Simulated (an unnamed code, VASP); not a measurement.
**Cross-check of AlIn between VASP and the unnamed code**

One calculation is typed for both programs; each brings its own data sets and cutoff. How far apart do they land? The cell is invented: As first built, before any earlier steps moved the atoms (in the runner's words): it takes the GaBi structure with all of its atoms replaced by other elements, volume scaled by an estimate. It may not be a known or stable phase. The cell is taken from a series of VASP runs on this material, whose earlier steps may have relaxed, scaled or displaced it; both programs get it as it stands.

Calculated with the unnamed code; plane waves, with VASP 6.6.1 beside it; single point at PBEsol with D3(BJ).

### 1. The starting structure

Symmetry: C2/m, No. 12, monoclinic system. Conventional cell: a = 5.153 Å, b = 5.056 Å, c = 3.123 Å, α = 90.00°, β = 91.80°, γ = 90.00°. Nearest to In lie 8 Al at 2.97 to 3.05 Å and 2 In at 3.12 Å. Al has 8 In at 2.97 to 3.05 Å and 2 Al at 3.12 Å nearest. As first built, before any earlier steps moved the atoms (in the runner's words): sites of the GaBi structure (space group 216) filled with other elements, volume scaled by an estimate. Farther neighbours are not listed.

Coordinates:

```cif
data_structure
_symmetry_space_group_name_H-M 'C2/m'
_symmetry_Int_Tables_number 12
_cell_length_a 5.1531
_cell_length_b 5.0556
_cell_length_c 3.1229
_cell_angle_alpha 90.000
_cell_angle_beta 91.801
_cell_angle_gamma 90.000
_cell_volume 81.32
loop_
_atom_site_label
_atom_site_type_symbol
_atom_site_symmetry_multiplicity
_atom_site_Wyckoff_symbol
_atom_site_fract_x
_atom_site_fract_y
_atom_site_fract_z
_atom_site_occupancy
In1 In 2 d 0.00000 0.50000 0.50000 1
Al1 Al 2 a 0.00000 0.00000 0.00000 1
```

### 2. VASP: single point, PBEsol with D3(BJ)

With cell and atoms fixed, the geometry can't cause a difference; cores, projectors, grids and the points listed under the comparison can.

Lines of VASP's logs that name or quote its potential files are left out.

Input file INCAR:

```
SYSTEM = AlIn
PREC = Accurate
ENCUT = 400
EDIFF = 1E-06
NELM = 100
ISMEAR = -5
SIGMA = 0.2
LREAL = .FALSE.
ALGO = Normal
GGA = PS
IVDW = 12
NBANDS = 20
LORBIT = 11
LWAVE = .FALSE.
LCHARG = .FALSE.
NEDOS = 2001
```

Input file POSCAR:

```
AlIn
1.0
    2.5765511900     -2.5277940800      0.0000000000
    2.5765511900      2.5277940800      0.0000000000
   -0.0981254600      0.0000000000      3.1213334700
In Al
1 1
Direct
    0.5000000000      0.5000000000      0.5000000000
    0.0000000000      0.0000000000      0.0000000000
```

Input file KPOINTS:

```
Automatic mesh
0
Gamma
9 9 11
0 0 0
```

Potentials, in the order of the species: In_d and Al (PBE family, release 64).

Launch:

```bash
$ mpirun -np 1 vasp_std
```

Numbers of over 12 decimals in the logs are rounded to 6 here.

Log:

```text
[banner, memory and clock lines left out]
running    1 mpi-ranks, on    1 nodes
 distrk:  each k-point on    1 cores,    1 groups
 distr:  one band on    1 cores,    1 groups

 POSCAR found type information on POSCAR InAl
 POSCAR found :  2 types and       2 ions
|                                                                             |
|               ----> ADVICE to this user running VASP <----                  |
|                                                                             |
|     You enforced a specific xc type in the INCAR file but a different       |
|     [... a line on the potential file left out ...]
|     I HOPE YOU KNOW WHAT YOU ARE DOING!                                     |
|                                                                             |

 LDA part: xc-table for (Slater+PW92), standard interpolation
 POSCAR, INCAR and KPOINTS ok, starting setup
 FFT: planning ... GRIDC
 FFT: planning ... GRID_SOFT
 FFT: planning ... GRID
 WAVECAR not read
 entering main loop
       N       E                     dE             d eps       ncg     rms          rms(c)
DAV:   1     0.938119004668E+02    0.93812E+02   -0.56206E+03 10520   0.763E+02
DAV:   2    -0.348824303230E+00   -0.94161E+02   -0.86474E+02 10588   0.228E+02
DAV:   3    -0.663529584161E+01   -0.62865E+01   -0.62026E+01 12304   0.543E+01
DAV:   4    -0.678355191860E+01   -0.14826E+00   -0.14809E+00 12296   0.781E+00
DAV:   5    -0.679037040447E+01   -0.68185E-02   -0.68181E-02 13712   0.167E+00    0.386E+00
DAV:   6    -0.670740186481E+01    0.82969E-01   -0.91217E-02 13508   0.517E+00    0.187E+00
DAV:   7    -0.668752533937E+01    0.19877E-01   -0.23914E-02 15216   0.220E+00    0.381E-01
DAV:   8    -0.668535246686E+01    0.21729E-02   -0.18793E-03 14008   0.487E-01    0.130E-01
DAV:   9    -0.668519777898E+01    0.15469E-03   -0.10285E-04 15528   0.733E-02    0.416E-02
DAV:  10    -0.668519421229E+01    0.35667E-05   -0.51422E-06 11728   0.176E-02    0.684E-03
DAV:  11    -0.668519466246E+01   -0.45017E-06   -0.30994E-07  7284   0.654E-03
   1 F= -.73899762E+01 E0= -.73899762E+01  d E =0.000000E+00
|                                                                             |
|           W    W    AA    RRRRR   N    N  II  N    N   GGGG   !!!           |
|           W    W   A  A   R    R  NN   N  II  NN   N  G    G  !!!           |
|           W    W  A    A  R    R  N N  N  II  N N  N  G       !!!           |
|           W WW W  AAAAAA  RRRRR   N  N N  II  N  N N  G  GGG   !            |
|           WW  WW  A    A  R   R   N   NN  II  N   NN  G    G                |
|           W    W  A    A  R    R  N    N  II  N    N   GGGG   !!!           |
|                                                                             |
|     Tetrahedron method does not include variations of the Fermi             |
|     occupations, so forces and stress will be inaccurate. We suggest        |
|     using a different smearing scheme ISMEAR = 1 or 2 for metals in         |
|     relaxations.                                                            |
|                                                                             |
```

OUTCAR, selected parts (step 2):

```text
ion  position               nearest neighbor table
   1  0.500  0.500  0.500-   2 2.97   2 2.97   2 2.97   2 2.97   2 2.97   2 2.97   2 3.05   2 3.05

  LATTYP: Found a base centered monoclinic cell.
 ALAT       =     5.1531023800
 B/A-ratio  =     0.9810765995
 C/A-ratio  =     0.6060185196
 COS(beta)  =    -0.0314215090

 Subroutine GETGRP returns: Found  4 space group operations
 (whereof  4 operations were pure point group operations)

The static configuration has the point symmetry C_2h.

 Found    250 irreducible k-points:

   k-points           NKPTS =    250   k-points in BZ     NKDIM =    250   number of bands    NBANDS=     20

   dimension x,y,z NGX =    24 NGY =   24 NGZ =   20
   dimension x,y,z NGXF=    48 NGYF=   48 NGZF=   40

   ENCUT  =  400.0 eV  29.40 Ry    5.42 a.u.   5.89  5.89  5.09*2*pi/ulx,y,z

   NELECT =      16.0000    total number of electrons

 k-points in reciprocal lattice and weights: Automatic mesh
   0.00000000  0.00000000  0.00000000       0.001
   0.11111111 -0.00000000 -0.00000000       0.004
   0.22222222  0.00000000 -0.00000000       0.004
   0.33333333  0.00000000 -0.00000000       0.004
   0.44444444  0.00000000 -0.00000000       0.004
   0.11111111  0.11111111 -0.00000000       0.002
   0.22222222  0.11111111 -0.00000000       0.004
   0.33333333  0.11111111 -0.00000000       0.004
   0.44444444  0.11111111 -0.00000000       0.004
[...]
-0.11111111 -0.22222222  0.45454545       0.004
  -0.11111111 -0.11111111  0.45454545       0.002

 average (electrostatic) potential at core
       1 -92.8190       2 -72.3401

 E-fermi :   8.2401

 k-point     1 :       0.0000    0.0000    0.0000
  band No.  band energies     occupation
    ...
      3      -6.2145      2.00000
      4      -6.1339      2.00000
      5      -6.1290      2.00000
      6      -2.3926      2.00000
      7       8.4611      1.62450
      8       8.6290      0.17166
      9      10.0952      0.00000
     10      11.8683      0.00000
     11      12.2648      0.00000
     12      14.8258      0.00000
    ...

 k-point     2 :       0.1111   -0.0000   -0.0000
  band No.  band energies     occupation
    ...
      3      -6.2236      2.00000
      4      -6.1385      2.00000
      5      -6.1300      2.00000
      6      -2.2433      2.00000
      7       6.9786      2.03516
      8       8.7127      0.20417
      9      10.8677      0.00000
     10      12.4183      0.00000
     11      12.9921      0.00000
     12      14.8965      0.00000
    ...

 k-point     3 :       0.2222    0.0000   -0.0000
  band No.  band energies     occupation
    ...
      3      -6.2464      2.00000
      4      -6.1537      2.00000
      5      -6.1288      2.00000
      6      -1.7930      2.00000
      7       4.9197      2.00000
      8       9.1961     -0.08755
      9      11.3715      0.00000
     10      12.8829      0.00000
     11      15.0495      0.00000
     12      15.4789      0.00000
    ...

 Edisp (eV)   -0.70478

  Total       0.17134     0.45833    -0.34002     0.00000     0.00000     0.08081
  in kB       6.75180    18.06099   -13.39859     0.00000     0.00000     3.18434
  external pressure =        3.80 kB  Pullay stress =        0.00 kB

  energy-cutoff  :      400.00
  volume of cell :       40.66
      direct lattice vectors                 reciprocal lattice vectors
     2.576551190 -2.527794080  0.000000000     0.194057856 -0.197800922  0.006100603
     2.576551190  2.527794080  0.000000000     0.194057856  0.197800922  0.006100603
    -0.098125460  0.000000000  3.121333470     0.000000000  0.000000000  0.320375894

 POSITION                                       TOTAL-FORCE (eV/Angst)
 -----------------------------------------------------------------------------------
      2.52749      0.00000      1.56067         0.000000     -0.000000      0.000000
      0.00000      0.00000      0.00000        -0.000000      0.000000      0.000000
 -----------------------------------------------------------------------------------
    total drift:                                0.000000     -0.000000     -0.000000

  FREE ENERGIE OF THE ION-ELECTRON SYSTEM (eV)
  ---------------------------------------------------
  free  energy   TOTEN  =        -7.3899761975 eV

  energy  without entropy=       -7.3899761975  energy(sigma->0) =       -7.38997620

 total charge
# of ion       s       p       d       tot
------------------------------------------
    1        0.949   0.669   9.871  11.488
    2        0.487   0.269   0.000   0.756
--------------------------------------------------
tot          1.436   0.937   9.871  12.245

[... 3 further parts left out ...]
```

Dispersion corrections of this kind ignore metallic screening and tend to overbind metals. With tetrahedra the forces and stress of a metal are not exact derivatives of the energy.

### 3. The unnamed code: single point, PBEsol with D3(BJ)

The unnamed code runs on its default PAW (the set named soft_2) files.

The same cell, functional, mesh and smearing now go to the unnamed code, which takes its cutoff from its data sets.

Input file input.yaml:

```yaml
crystal:
  lattice:
    - [2.57655119, -2.52779408, 0.0]
    - [2.57655119, 2.52779408, 0.0]
    - [-0.09812546, 0.0, 3.12133347]
  atoms:
    - { symbol: In, position: [0.5, 0.5, 0.5] }
    - { symbol: Al, position: [0.0, 0.0, 0.0] }
hamiltonian:
  xc: pbesol
  pseudopotentials: { kind: paw }
  dispersion: d3bj
kpoints:
  mp_grid: { grid: [9, 9, 11] }
scf:
  occupations: { method: tetrahedron }
output:
  forces: true
  stress: true
  write_density: true
  write_potential: true
  elf: true
  volumetric_format: npy
```

Launch:

```bash
$ dft run input.yaml --threads 2 --pin off --max-ram 4608MiB --backend cpu --events-out ev --progress --plain --runs-dir out
```

Log:

```text
Warning: output.forces, output.stress, relax.cell or npt_langevin: where a Kohn–Sham band that disperses or a degenerate level is filled in part under the method tetrahedron, the forces or the stress that this run publishes need not agree with its energy (scf.occupations.method in the input reference, under Limitations); prefer a smearing scheme for the forces or the stress
Engine: dft, aarch64-unknown-linux-gnu
Pseudopotentials: kind: paw
Pseudopotential: In, paw, valence charge 13, recommended cutoff 420 eV (normal), In.paw
Pseudopotential: Al, paw, valence charge 3, recommended cutoff 420 eV (normal), Al.paw
Functional definition: PBEsol
  exchange = pbesol_x
  correlation = pbesol_c
Crystal: 2 atoms, lattice volume = 40.658 Å³
Basis set: ecut = 420 eV, 781 PW (Γ), exchange–correlation on 50×50×48 points (8 copies of the dense FFT grid, shifted against one another)
Bands: 12, of which v1, the nominal top of the filled ones, is band 8 counted from 1 (7 counted from 0)
Symmetry: 4 space group operations
Space group: C2/m (ITA 12), of the structure as read, at distance tolerance 3.4e-5 Å
k-points: 250 of 891
Non-local potential: In, projectors of the file, l = 0: 2, l = 1: 2, l = 2: 2, l = 3: 2
Non-local potential: Al, projectors of the file, l = 0: 2, l = 1: 2, l = 2: 1
PAW form: soft (Blöchl's): semilocal exchange-correlation on the pseudo side does not see the compensation charge
PAW frozen core: In, regenerated for the run's functional, and the local potential with it (the file was generated under x = pbe(κ = 0.804, μ = 0.219515), c = pbe(β = 0.066725))
PAW frozen core: Al, regenerated for the run's functional, and the local potential with it (the file was generated under x = pbe(κ = 0.804, μ = 0.219515), c = pbe(β = 0.066725))
PAW one-centre angular grid: In, 590 points (default); XC on 64 Gauss nodes
PAW one-centre angular grid: Al, 110 points (default); XC on 64 Gauss nodes
Initial density: superposition of atomic densities (neutral atoms: chi_scale 0, normalization atom), corrected by the library's trained network
Initial wavefunctions: pseudopotential atomic-orbital guess
Functional: x = pbesol(κ = 0.804, μ = 0.123457), c = pbesol(β = 0.046)
SCF iter   1: F=—  HF=-6050.273386 eV  |F-HF|=—  |Δ(HF+E_count)|=         —  Δρ=3.38e-3  dr2=6.09e-3  ethr=1.77e-3  ⟨swp⟩=6.1  Hψ=19448  notcnv=0
preconditioner: auto → none  [metal: no gap  n_scr=6 (ndim 8)  ℏωp=23.3 eV  f_vac=0.000  sad-step TF]
SCF iter   2: F=—  HF=-6050.270876 eV  |F-HF|=—  |Δ(HF+E_count)|=   2.51e-3  Δρ=2.07e-3  dr2=2.54e-3  ethr=3.81e-5  ⟨swp⟩=2.0  Hψ=5963  notcnv=0  defer=4
SCF iter   3: F=—  HF=-6050.269946 eV  |F-HF|=—  |Δ(HF+E_count)|=   9.30e-4  Δρ=6.38e-4  dr2=8.75e-5  ethr=1.59e-5  ⟨swp⟩=2.7  Hψ=6025  notcnv=0  defer=4
SCF iter   4: F=—  HF=-6050.269938 eV  |F-HF|=—  |Δ(HF+E_count)|=   8.52e-6  Δρ=4.90e-4  dr2=7.43e-5  ethr=5.47e-7  ⟨swp⟩=3.0  Hψ=6502  notcnv=0  defer=4
SCF iter   5: F=—  HF=-6050.269902 eV  |F-HF|=—  |Δ(HF+E_count)|=   3.61e-5  Δρ=1.70e-4  dr2=7.64e-6  ethr=4.64e-7  ⟨swp⟩=2.0  Hψ=5992  notcnv=0  defer=4
SCF iter   6: F=—  HF=-6050.269897 eV  |F-HF|=—  |Δ(HF+E_count)|=   4.22e-6  Δρ=3.29e-5  dr2=2.79e-7  ethr=4.77e-8  ⟨swp⟩=2.0  Hψ=6002  notcnv=0  defer=4
SCF iter   7: F=-6050.269897 eV  HF=-6050.269897 eV  |F-HF|=2.32e-9  |Δ(HF+E_count)|=   1.77e-7  Δρ=2.82e-6  dr2=2.12e-9  ethr=6.25e-10  ⟨swp⟩=8.0  Hψ=17609  notcnv=0
SCF 1 converged in 7 iterations: F = -6050.269897 eV  dr2 = 2.12e-9
  greatest PAW one-centre occupation: 0.981 electrons in one spin orbital (limit 2), on the In atom at site 0 (counted from 0), in its partial waves of l = 2
SCF converged after 7 iterations
Stability not checked: this state was not tested for a lower state beside it, because cold or Methfessel-Paxton smearing, or corrected tetrahedra, fill the levels in a way that the test cannot read (fill_not_monotonic; see scf.lower_state_search)
Free energy (F): -6050.269897 eV
Harris-Foulkes:  -6050.269897 eV  (|F-HF|=2.32e-9)
Internal energy: -6050.269897 eV  (E = F + TS)
E sigma→0 (E₀):  -6050.269897 eV
Fermi energy:    9.963836 eV
--- Per-component energies (eV) ---
  E_band       = -10.992842
  E_kinetic    = 265.233570
  E_local      = -1217.216040  (includes V_loc(G=0)·N_el)
  E_nonlocal   = 378.425287
  E_hartree    = 498.035350
  E_xc         = -253.648580
  E_vxc        = -129.934324  (∫ρ·V_xc dr)
  E_paw        = -4536.878470  (= ΣΔE_a)
  E_vpaw       = -303.573878  (= ΣTr[D̂ρ^β])
  E_aug_tail   = 0.000023  (compensation charges beyond the density's cutoff)
  E_ewald      = -1183.771080
  E_disp       = -0.704999  (pairwise vdW)
  E_core_change = 0.255042  (= ΣΔE_core)
  E_smearing   = -0.000000  (= −TS)
  E_closure    = 0.000000  (closes the sum)
  Σ components = -6050.269897   (vs F -6050.269897, Δ=0.00e0)
--- Forces (eV/Å), atoms counted from 1 ---
  atom   1  In     0.00000000     0.00000000     0.00000000
  atom   2  Al     0.00000000     0.00000000     0.00000000
  max |Σ_I F_I| component: 0.00e0 eV/Å
--- Stress (GPa, compression-positive) ---
        0.499552       0.000000       0.663514
        0.000000       2.016799       0.000000
        0.663514       0.000000      -1.312028
  P = ⅓ Tr σ = 0.4014 GPa (4.014 kbar)
--- Band table (eV; the first three rows and the last of 250) ---
  k-point 0: bands = [... 4 lower, -4.4208, -0.6681, 10.1828, 10.3517, 11.8124, 13.5825, 13.9851, 16.5313]
  k-point 1: bands = [... 4 lower, -4.4388, -0.5357, 10.3301, 10.4933, 11.9146, 12.3869, 13.6761, 18.3085]
  k-point 2: bands = [... 4 lower, -4.4851, -0.1346, 10.0863, 10.7651, 10.9404, 12.2552, 13.9545, 20.1481]
  k-point 249: bands = [... 4 lower, -4.2492, 7.4970, 8.2592, 8.9459, 9.2258, 9.6173, 10.4139, 10.8638]
```

Run time: 3.7 s. Hardware: 2 threads of Arm Neoverse V2, shared host; peak memory 0.39 GiB.

The run ends at a pressure of 0.40 GPa.

### 4. Comparison

Known differences besides the potentials themselves: the cutoff is 420 eV in the unnamed code and 400 eV in VASP; the unnamed code makes its cores anew for this functional, VASP keeps those of its PBE data sets; VASP leaves aspherical gradient terms in its spheres out (LASPH is not set), the unnamed code keeps them. Total energies have different zeros and are not compared.

Both answers:

```csv
quantity,unnamed code,VASP,difference
pressure (GPa),0.40,0.38,+0.02
```

The unnamed code's pressure holds a Pulay correction of 0.04 GPa; VASP's holds none.

### 5. Results

```json
{
  "difference in pressure (single point, PBEsol with D3(BJ))": "0.021 GPa"
}
```

In words: The difference in pressure is 0.021 GPa (single point, PBEsol with D3(BJ)), within the 1 GPa picked in this series as the mark of a large difference. Such differences can come from data sets, numerical settings and the points named under the comparisons, not from the functional's error against experiment.

[Lines on the potential files, build, host, timing and source positions are cut from VASP's logs without a mark.]

[Logs are printed without paths, hosts, clocks, repeated set-up lines and the standing remarks that a program may print on its own settings, such as how far it seeks lower states.]

[Hosts, paths, dates, database ids (printed as entryN), source tags and the programs' standing remarks are cut or masked in the printed files.]
